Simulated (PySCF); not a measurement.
Gas-phase reaction: CH3SH + CH2 → (CH3)2S

Method: PySCF energies plus ideal-gas RRHO corrections (1 bar). † marks an energy on the PBE0/def2-TZVP geometry and frequencies; other levels use their own. MP2 freezes the core. 6-31G* has spherical d functions here. Open shells (unrestricted): CH2 (multiplicity 3); the rest are closed-shell singlets. B3LYP is the form with VWN-RPA correlation. MP2 isn't extrapolated to the basis-set limit.

```json
[
 {"level": "B3LYP/6-31G*", "ΔH°(298 K), kJ": "-409"},
 {"level": "BLYP/def2-TZVP†", "ΔH°(298 K), kJ": "?"},
 {"level": "MP2/def2-SVP†", "ΔH°(298 K), kJ": "?"},
 {"level": "ωB97M-V/def2-TZVP†", "ΔH°(298 K), kJ": "-410"},
 {"level": "ωB97X-V/def2-TZVP†", "ΔH°(298 K), kJ": "-418"}
]
```

Complete the blanks.


- BLYP/def2-TZVP†, ΔH°(298 K), kJ: -389
- MP2/def2-SVP†, ΔH°(298 K), kJ: -390
